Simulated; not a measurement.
A self-consistent single point of CdTe (R3m, 2 atoms in the cell) with the unnamed code.

Method: PBE (plane waves, PAW; the unnamed code).

The change in words: lattice scaled by 0.98; basis.ecutrho_ratio: default → 8. Reference geometry:
```
CdTe
1.0
    0.00000     3.24972     3.24972
    3.24972     0.00000     3.24972
    3.24972     3.24972     0.00000
Cd Te
1 1
Direct
  0.00444   0.00444   0.00444
  0.25000   0.25000   0.25000
```

Reference input (self-consistent single point, DFT, PBE, plane waves, default PAW files): basis.ecutwfc = 420 eV; kpoints.mp_grid.grid = 7 7 7; hamiltonian.xc = pbe; hamiltonian.pseudopotentials = {kind: paw} (the program's default PAW files); scf.occupations.method = fermi_dirac; scf.occupations.width = 0.05 eV. This run's input differs from it in these lines:

Input for the unnamed code:
```diff
@@ -2,10 +2,11 @@
   lattice:
-    - [0.00000000, 3.24972000, 3.24972000]
-    - [3.24972000, 0.00000000, 3.24972000]
-    - [3.24972000, 3.24972000, 0.00000000]
+    - [0.00000000, 3.18472600, 3.18472600]
+    - [3.18472600, 0.00000000, 3.18472600]
+    - [3.18472600, 3.18472600, 0.00000000]
   atoms:
-    - { symbol: Cd, position_ang: [0.02887051, 0.02887051, 0.02887051] }
-    - { symbol: Te, position_ang: [1.62486000, 1.62486000, 1.62486000] }
+    - { symbol: Cd, position_ang: [0.02829311, 0.02829311, 0.02829311] }
+    - { symbol: Te, position_ang: [1.59236300, 1.59236300, 1.59236300] }
 basis:
   ecutwfc: 420.0
+  ecutrho_ratio: 8
 kpoints:
```

Output, abridged:

```
SCF iter   1: F=—  HF=-15235.213656 eV  |F-HF|=—  |Δ(HF+E_count)|=         —  Δρ=1.35e-3  dr2=2.73e-3  ethr=1.77e-3  ⟨swp⟩=6.0  Hψ=4593  notcnv=0
all-band conjugate gradients solve this SCF's bands
preconditioner: auto → none
SCF iter   2: F=—  HF=-15235.213055 eV  |F-HF|=—  |Δ(HF+E_count)|=   6.01e-4  Δρ=5.38e-4  dr2=1.91e-4  ethr=7.59e-6  ⟨swp⟩=2.1  Hψ=1774  notcnv=0
SCF iter   3: F=—  HF=-15235.213088 eV  |F-HF|=—  |Δ(HF+E_count)|=   3.33e-5  Δρ=2.07e-4  dr2=2.83e-5  ethr=5.32e-7  ⟨swp⟩=2.6  Hψ=1738  notcnv=0
SCF iter   4: F=—  HF=-15235.213114 eV  |F-HF|=—  |Δ(HF+E_count)|=   2.54e-5  Δρ=6.85e-5  dr2=2.74e-6  ethr=7.87e-8  ⟨swp⟩=2.0  Hψ=1355  notcnv=0
SCF iter   5: F=—  HF=-15235.213122 eV  |F-HF|=—  |Δ(HF+E_count)|=   7.96e-6  Δρ=1.57e-5  dr2=1.07e-7  ethr=7.60e-9  ⟨swp⟩=2.0  Hψ=1365  notcnv=0
SCF iter   6: F=-15235.213122 eV  HF=-15235.213122 eV  |F-HF|=2.56e-10  |Δ(HF+E_count)|=   4.18e-7  Δρ=2.86e-6  dr2=5.00e-9  ethr=2.78e-10  ⟨swp⟩=6.8  Hψ=4081  notcnv=0
SCF 1 converged in 6 iterations: F = -15235.213122 eV  dr2 = 5.00e-9
Free energy (F): -15235.213122 eV
Internal energy: -15235.213121 eV  (E = F + TS)
E sigma→0 (E₀):  -15235.213122 eV
Entropy (-TS):   -0.000001 eV (-0.001 meV/atom)
Fermi energy:    8.723875 eV
--- Forces (eV/Å), atoms counted from 1 ---
  atom   1  Cd    -0.17332886    -0.17332886    -0.17332886
  atom   2  Te     0.17331784     0.17331784     0.17331784
--- Stress (GPa, compression-positive) ---
        5.367597       0.639793       0.639793
        0.639793       5.367597       0.639793
        0.639793       0.639793       5.367597
  P = ⅓ Tr σ = 5.3676 GPa (53.676 kbar)
  The stress holds the Pulay correction. Without it, at fixed plane waves, as pw.x and ABINIT print it: P = 5.3282 GPa
```

The run converged in 6 iterations. Against the reference run the free energy rises by 46.7 meV/atom, the pressure goes from 2.22 to 5.37 GPa, the largest force goes from 0.249 to 0.300 eV/Å and the gap on the mesh goes from 0.725 to 0.912 eV.

The starting cell has typed, rounded lattice constants, without a prior relaxation at this level. Its lattice was rescaled by up to half a per cent. One atom was moved a little off its site on purpose. For this run, on top of that: lattice scaled by 0.98. Spin-orbit coupling is off. The unnamed code's pressure includes its estimate of the finite-basis (Pulay) stress.
